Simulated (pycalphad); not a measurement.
# Effect of Sn content in Al-Zn-Sn

Computed with pycalphad from the COST 507 light-alloy database (1999), at 1 atm. These are 1990s assessments: newer ones move some temperatures and phases. Phase fractions are per mole of atoms.

| alloy | liquidus (°C) | first solid | solidus (°C) | phases at 227 °C |
|---|---|---|---|---|
| Al-1.48Zn-4.787Sn (wt.%) | … | FCC_A1 | 225 | … |
| Al-1.462Zn-6.304Sn (wt.%) | 649 | FCC_A1 | 225 | FCC_A1 0.98, LIQUID 0.02 |
| Al-1.427Zn-9.232Sn (wt.%) | 644 | FCC_A1 | 225 | FCC_A1 0.98, LIQUID 0.02 |
| Al-1.332Zn-17.23Sn (wt.%) | 633 | FCC_A1 | 224 | FCC_A1 0.95, LIQUID 0.05 |

### Question
Fill in the missing entries.

### Answer

- Al-1.48Zn-4.787Sn (wt.%), liquidus (°C): 651
- Al-1.48Zn-4.787Sn (wt.%), phases at 227 °C: FCC_A1 0.99, LIQUID 0.01

FCC_A1 is fcc.
